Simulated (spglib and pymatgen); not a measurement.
Simulated powder pattern, Cu Kα, λ = 1.54184 Å (kinematic, ideal powder, no thermal factors, no anomalous dispersion; the 14 strongest lines at most, above 1 %, up to 2θ = 90°):

| 2θ (°) | I/Imax (%) |
|---|---|
| 32.14 | 100 |
| 34.92 | 47 |
| 37.28 | 29 |
| 37.87 | 85 |
| 39.59 | 25 |
| 42.41 | 41 |
| 44.13 | 25 |
| 51.87 | 18 |
| 57.30 | 19 |
| 59.11 | 21 |
| 61.12 | 20 |
| 67.23 | 28 |
| 70.69 | 32 |
| 88.61 | 18 |

Pick the candidate that matches the pattern.
A) Hf(MnSn)6, P6/mmm (No. 191), a = b = 5.5704 Å, c = 9.1064 Å, α = β = 90.00°, γ = 120.00°
B) HfSnIr, P-62m (No. 189), a = b = 7.2971 Å, c = 3.6968 Å, α = β = 90.00°, γ = 120.00°
C) HfCuSn, P6₃mc (No. 186), a = b = 4.4475 Å, c = 6.4124 Å, α = β = 90.00°, γ = 120.00°
D) MnSnF6, R-3, hexagonal axes (No. 148), a = b = 5.2669 Å, c = 14.2434 Å, α = β = 90.00°, γ = 120.00°

A, Hf(MnSn)6, P6/mmm (No. 191), a = b = 5.5704 Å, c = 9.1064 Å, α = β = 90.00°, γ = 120.00°

Other candidates: HfCuSn, DFT-relaxed, Materials Project mp-1018713; HfSnIr, DFT-relaxed, Materials Project mp-1079038; MnSnF6, DFT-relaxed, Materials Project mp-20096.

Structure: Materials Project mp-753669, relaxed with DFT. By spglib and pymatgen, symprec 0.01 Å.
